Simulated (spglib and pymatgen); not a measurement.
Space group P4/mmm (No. 123); a = 3.9337 Å, b = 3.9337 Å, c = 9.8276 Å, α = 90.00°, β = 90.00°, γ = 90.00°

```json
[
 {"atom": "Ba", "site": "2h", "symmetry": "4mm", "x": "0.5000", "y": "0.5000", "z": "0.3044"},
 {"atom": "Cu", "site": "1b", "symmetry": "4/mmm", "x": "0.0000", "y": "0.0000", "z": "0.5000"},
 {"atom": "Hg", "site": "1a", "symmetry": "4/mmm", "x": "0.0000", "y": "0.0000", "z": "0.0000"},
 {"atom": "O", "site": "2g", "symmetry": "4mm", "x": "0.0000", "y": "0.0000", "z": "0.2050"},
 {"atom": "O", "site": "2e", "symmetry": "mmm.", "x": "0.0000", "y": "0.5000", "z": "0.5000"}
]
```

Problem. Expand the sites to the full conventional cell.

Solution. 8 atoms, in fractional coordinates:

```json
[
 {"atom": "Ba", "x": "0.5000", "y": "0.5000", "z": "0.3044"},
 {"atom": "Ba", "x": "0.5000", "y": "0.5000", "z": "0.6956"},
 {"atom": "Cu", "x": "0.0000", "y": "0.0000", "z": "0.5000"},
 {"atom": "Hg", "x": "0.0000", "y": "0.0000", "z": "0.0000"},
 {"atom": "O", "x": "0.0000", "y": "0.0000", "z": "0.2050"},
 {"atom": "O", "x": "0.0000", "y": "0.0000", "z": "0.7950"},
 {"atom": "O", "x": "0.0000", "y": "0.5000", "z": "0.5000"},
 {"atom": "O", "x": "0.5000", "y": "0.0000", "z": "0.5000"}
]
```

Structure: Materials Project mp-6562, relaxed with DFT. Worked out with spglib and pymatgen to 0.01 Å.
